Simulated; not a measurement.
Consider interstitial C in silicon with all lengths changed by -1 %, neutral cell. Computed with PBE, PAW (plane waves to 420 eV).

Settings of the input:

Input for a build of the program from before 0.2:
```yaml
basis:
  ecutwfc: 420
  ecutrho_ratio: 4
  xc_grid: 2
kpoints:
  mp_grid: { grid: [2, 2, 2], shift: [0.5, 0.5, 0.5] }
hamiltonian:
  xc: pbe
  dispersion: none
  pseudopotentials: { kind: paw }
scf:
  occupations: { method: fermi_dirac, width: 0.01 }
  n_bands: 144
  lower_state_search: "off"
neb:
  images: 5
  f_tol: 0.05
  max_iterations: 50
  parallel_images: "off"
  order_check: false
```

End of the output, shortened:

```
SCF 241 converged in 7 iterations: F = -40938.166213 eV  dr2 = 5.56e-9
SCF 242 converged in 7 iterations: F = -40938.542506 eV  dr2 = 6.65e-9
NEB iter  48: max|band force component| = 8.920e-1 eV/Å  barrier→ = 0.4712 eV  barrier← = 0.4712 eV  CI = image 4  Δτ_max = 0.0994 Å  (35 SCF iters)
SCF 243 converged in 7 iterations: F = -40938.203503 eV  dr2 = 7.51e-8
SCF 244 converged in 7 iterations: F = -40938.631627 eV  dr2 = 1.44e-8
SCF 245 converged in 7 iterations: F = -40938.370694 eV  dr2 = 2.20e-8
SCF 246 converged in 7 iterations: F = -40938.149980 eV  dr2 = 5.64e-8
SCF 247 converged in 7 iterations: F = -40938.544810 eV  dr2 = 6.34e-9
NEB iter  49: max|band force component| = 9.358e-1 eV/Å  barrier→ = 0.4874 eV  barrier← = 0.4874 eV  CI = image 4  Δτ_max = 0.1964 Å  (35 SCF iters)
SCF 248 converged in 8 iterations: F = -40938.442668 eV  dr2 = 1.07e-8
SCF 249 converged in 7 iterations: F = -40938.622569 eV  dr2 = 8.85e-9
SCF 250 converged in 7 iterations: F = -40938.319082 eV  dr2 = 8.06e-8
SCF 251 converged in 7 iterations: F = -40938.102711 eV  dr2 = 7.22e-8
SCF 252 converged in 7 iterations: F = -40938.315593 eV  dr2 = 8.35e-8
NEB iter  50: max|band force component| = 8.242e-1 eV/Å  barrier→ = 0.5347 eV  barrier← = 0.5347 eV  CI = image 4  Δτ_max = 0.2000 Å  (36 SCF iters)
Free energy (F): -40938.315593 eV
Harris-Foulkes:  -40938.315593 eV  (|F-HF|=1.52e-8)
Internal energy: -40938.315593 eV  (E = F + TS)
E sigma→0 (E₀):  -40938.315593 eV
Fermi energy:    6.663292 eV
  max |Σ_I F_I| component: 7.49e-6 eV/Å
  band table: 144 bands, the self-consistency loop's own, not solved further and not probed for missing levels
```

### Question
The run ended here. Did the program accept it as a result?

### Answer
No. It said: NEB band did not converge after 50 iterations: max|band force component| = 8.24e-1 eV/Å (threshold 5.0e-2); raise `neb.max_iterations` in a new run, which can start from the last band evaluated (`neb.initial_path`, with `crystal.atoms` and `neb.final_atoms` set to its first and last images), add images, or start from endpoints closer to local minima.
